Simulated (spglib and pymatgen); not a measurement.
Simulated powder pattern, Cu Kα1, λ = 1.54056 Å (kinematic, ideal powder, no thermal factors, no anomalous dispersion; the 14 strongest lines at most, above 1 %, up to 2θ = 90°):

```tsv
2θ (°)	I/Imax (%)
23.31	26
34.71	27
35.65	100
36.17	17
43.81	35
50.21	7.4
51.00	11
57.07	13
58.07	17
63.69	11
64.71	15
69.46	8.4
75.18	21
75.49	7.5
```

**Question.** Which structure gives this pattern?
(A) Dy(SiPd)2, I4/mmm (No. 139), a = b = 4.1291 Å, c = 9.9261 Å, α = β = γ = 90.00°
(B) DyZnSi, P-6m2 (No. 187), a = b = 4.0749 Å, c = 4.0499 Å, α = β = 90.00°, γ = 120.00°
(C) Eu(SiPd)2, I4/mmm (No. 139), a = b = 4.2368 Å, c = 9.9528 Å, α = β = γ = 90.00°
(D) Dy(SiOs)2, I4/mmm (No. 139), a = b = 4.1697 Å, c = 9.5792 Å, α = β = γ = 90.00°

**Answer.** A, Dy(SiPd)2, I4/mmm (No. 139), a = b = 4.1291 Å, c = 9.9261 Å, α = β = γ = 90.00°

Other candidates: Dy(SiOs)2, DFT-relaxed, Materials Project mp-12088; Eu(SiPd)2, DFT-relaxed, Materials Project mp-20115; DyZnSi, DFT-relaxed, Materials Project mp-1225041.

Structure: Materials Project mp-3301, relaxed with DFT. Worked out with spglib and pymatgen to 0.01 Å.
